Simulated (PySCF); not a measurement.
Gas-phase reaction: SiF4 ⇌ Si + 2 F2

Method: PySCF energies (xtb for GFN2) plus ideal-gas RRHO corrections (1 bar). 'Table' is the NASA 1993 thermochemical table (part measured, part estimated). † marks an energy on the PBE0/def2-TZVP geometry and frequencies; other levels use their own. CCSD(T) freezes the core. 6-31G* has spherical d functions here. Open shells (unrestricted): Si (multiplicity 3, electronic degeneracy 9); the rest are closed-shell singlets. GFN2 has no spin-polarisation term. Spin-orbit splitting is ignored; it lowers the true energy and changes the entropy of Si. B3LYP is the form with VWN-RPA correlation. CCSD(T) isn't extrapolated to the basis-set limit; its ΔH°(298 K) is 1901.2 kJ in def2-SVP and 2028.3 kJ in def2-TZVPP. The harmonic model lacks anharmonicity and excited electronic states, which grow with temperature; levels with a mode under 35 cm⁻¹ are left out.

log10 K (1 bar standard state):

```csv
T (K),table,B3LYP/6-31G*,B3LYP/def2-TZVP†,CCSD(T)/def2-SVP†,GFN2-xTB
500,-200.5,-186.4,-194.0,-183.5,-173.1
800,-119.6,-110.8,-115.6,-109.0,-102.7
1200,-74.7,-68.9,-72.1,-67.7,-63.7
1400,-61.8,-57.0,-59.7,-56.0,-52.5
2000,-38.8,-35.5,-37.4,-34.8,-32.5
```
Ten kJ in ΔG° is worth 1.04 decades in K at 500 K and 0.26 at 2000 K.
